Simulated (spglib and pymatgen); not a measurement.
Space group P6₃/mmc (No. 194); a = b = 8.2472 Å, c = 8.5215 Å, α = β = 90.00°, γ = 120.00°

```json
[
 {"atom": "Nd", "site": "6h", "symmetry": "mm2", "x": "0.5033", "y": "0.0066", "z": "0.2500"},
 {"atom": "Nd", "site": "2b", "symmetry": "-6m2", "x": "0.0000", "y": "0.0000", "z": "0.2500"},
 {"atom": "Si", "site": "12k", "symmetry": ".m.", "x": "0.1659", "y": "0.3317", "z": "0.0005"},
 {"atom": "Pd", "site": "4f", "symmetry": "3m.", "x": "0.3333", "y": "0.6667", "z": "0.0118"}
]
```

Decompose the zone-centre vibrations into irreducible representations and say which are IR or Raman active.

Point group 6/mmm, 24 atoms in the primitive cell, 72 modes. Γ = 4A1g + 2A2g + 5B1g + B2g + 5E1g + 7E2g + A1u + 5A2u + 2B1u + 4B2u + 7E1u + 5E2u. Acoustic: A2u + E1u. IR active: 4A2u + 6E1u. Raman active: 4A1g + 5E1g + 7E2g. Silent: 2A2g + 5B1g + B2g + A1u + 2B1u + 4B2u + 5E2u. (Labels as in phonopy's character tables, standard setting.)

Can this crystal be polar, piezoelectric or chiral, and how many independent tensor components has it?


| Quantity | Result |
|---|---|
| Point group | 6/mmm |
| Centre of inversion | yes |
| Chiral (Sohncke) group | no |
| Spontaneous polarisation | forbidden |
| Dielectric tensor | 2 independent; non-zero ε11, ε22, ε33 |
| Piezoelectric tensor | all zero |
| Elastic tensor | 5 independent; non-zero C11, C12, C13, C22, C23, C33, C44, C55, C66 |

(Cartesian frame: a along x, b in the xy plane; Voigt indices.)

Coordinates from mp-1210018 of the Materials Project (computed, not measured). Worked out with spglib and pymatgen to 0.01 Å.
